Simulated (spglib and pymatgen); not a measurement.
Space group Fm-3m (No. 225); a = 10.7703 Å, b = 10.7703 Å, c = 10.7703 Å, α = 90.00°, β = 90.00°, γ = 90.00°

```tsv
atom	site	symmetry	x	y	z
K	8c	-43m	0.2500	0.2500	0.2500
Eu	4a	m-3m	0.0000	0.0000	0.0000
Ag	4b	m-3m	0.5000	0.5000	0.5000
Cl	24e	4m.m	0.0000	0.0000	0.2526
```

**Question.** How many optical modes are there at Γ, of which symmetry, and which show in IR and Raman spectra?

**Answer.** Point group m-3m, 10 atoms in the primitive cell, 30 modes. Γ = A1g + Eg + T1g + 2T2g + 5T1u + T2u. Acoustic: T1u. IR active: 4T1u. Raman active: A1g + Eg + 2T2g. Silent: T1g + T2u. (Labels as in phonopy's character tables, standard setting.)

The structure is the DFT-relaxed one (GGA, GGA+U or r2SCAN) of Materials Project entry mp-1112472. (spglib and pymatgen; tolerance 0.01 Å.)
